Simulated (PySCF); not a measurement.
BeF, SMILES [Be+][F], charge +1.

The structure is a stationary point at PBE0-D3(BJ)/def2-TZVPD. The multiplicity is an assumed one; other spin states were not compared.

Two levels are set side by side: PBE/def2-TZVPD (PySCF) and M06-2X/def2-TZVPD (PySCF). Same geometry, gas phase. Differences are taken from unrounded values.

```
quantity                     M06-2X     PBE  PBE minus M06-2X
---------------------------  ------  ------  ----------------
orbital gap (eV)              10.40    5.40             -5.00
highest occupied level (eV)  -21.41  -17.46              3.95
lowest empty level (eV)      -11.01  -12.06             -1.05
mean polarisability (bohr³)     6.8     7.9               1.1
```

PBE's occupied levels lie high since its potential decays too fast outside the molecule; exact exchange lowers them and widens the gap. PBE's more diffuse valence density responds more strongly to a field. Differences between two approximate levels are no errors against the true value.

Rough cost on one machine, each run with all the roots and properties that it gave: M06-2X against PBE about 4 times.
